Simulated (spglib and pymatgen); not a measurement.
```
CELL_PARAMETERS angstrom
      6.57030     0.00000     0.00000
     -3.28515     5.69005     0.00000
      0.00000     0.00000     3.91357
ATOMIC_POSITIONS crystal
  Hf 0.42633 0.42633 0.50000
  Hf 0.00000 0.57367 0.50000
  Hf 0.57367 0.00000 0.50000
  Ge 0.66667 0.33333 0.00000
  Ge 0.33333 0.66667 0.00000
  Ge 0.00000 0.00000 0.50000
  Rh 0.75158 0.75158 0.00000
  Rh 0.00000 0.24842 0.00000
  Rh 0.24842 0.00000 0.00000
```

Problem. Give the reciprocal lattice vectors (with 2π) and the volume of the Brillouin zone.

Solution. rows in 1/Å:
```
0.9563  0.5521  0.0000
0.0000  1.1042  0.0000
0.0000  0.0000  1.6055
```

Zone volume 1.695 Å⁻³.

Problem. How many irreducible k-points remain of a Γ-centred 12×12×12 mesh, with time reversal?

Solution. 133 of 1728.

Structure: Materials Project mp-1079167, relaxed with DFT. By spglib and pymatgen, symprec 0.01 Å.
